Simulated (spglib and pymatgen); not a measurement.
Space group C2/c (No. 15); a = 9.999 Å, b = 9.154 Å, c = 5.421 Å, α = γ = 90.00°, β = 107.61°

| atom | site | symmetry | x | y | z |
|---|---|---|---|---|---|
| Na | 4e | 2 | 0.0000 | 0.3003 | 0.2500 |
| Sc | 4e | 2 | 0.0000 | 0.1056 | 0.7500 |
| Si | 8f | 1 | 0.2904 | 0.0867 | 0.2447 |
| O | 8f | 1 | 0.3492 | 0.0040 | 0.0242 |
| O | 8f | 1 | 0.3604 | 0.2469 | 0.3040 |
| O | 8f | 1 | 0.1182 | 0.0788 | 0.1455 |

Compute the powder pattern for Co Kα radiation (λ = 1.79026 Å).

Simulated powder pattern, Co Kα, λ = 1.79026 Å (kinematic, ideal powder, no thermal factors, no anomalous dispersion; the 30 strongest lines at most, above 1 %, up to 2θ = 90°):

```
2θ (°)  d (Å)  I/Imax (%)                hkl
------  -----  ----------  -----------------
15.58   6.602          15              (110)
22.56   4.577          15              (020)
22.65   4.559          12           (-1 1 1)
27.93   3.709         7.1              (111)
31.47   3.301          11              (220)
33.66   3.091         100           (-2 2 1)
34.71   3.001          40              (310)
34.80   2.993         8.2           (-3 1 1)
39.65   2.639          15           (-1 3 1)
40.54   2.584          36              (002)
41.10   2.550          31              (221)
45.33   2.323         4.4              (311)
46.86   2.251          13              (112)
48.08   2.198          16           (-3 3 1)
48.70   2.171         8.6           (-4 2 1)
50.57   2.096         8.2           (-4 0 2)
50.65   2.093          11              (041)
52.93   2.009         4.7           (-2 4 1)
59.71   1.798          11              (150)
63.00   1.713         5.9              (042)
64.47   1.678          16           (-2 2 3)
64.84   1.670          14           (-5 3 1)
65.69   1.651         7.6              (440)
70.78   1.546          10  (-1 3 3)+(-4 4 2)
76.04   1.453         7.9           (-3 5 2)
76.80   1.441          15              (531)
81.26   1.375         7.7           (-7 1 2)
84.37   1.333         4.5           (-3 1 4)
85.90   1.314         8.2              (062)
89.71   1.269         9.8     (352)+(-1 7 1)
```

The structure is the DFT-relaxed one (GGA, GGA+U or r2SCAN) of Materials Project entry mp-7074. Analysis: spglib and pymatgen, 0.01 Å.
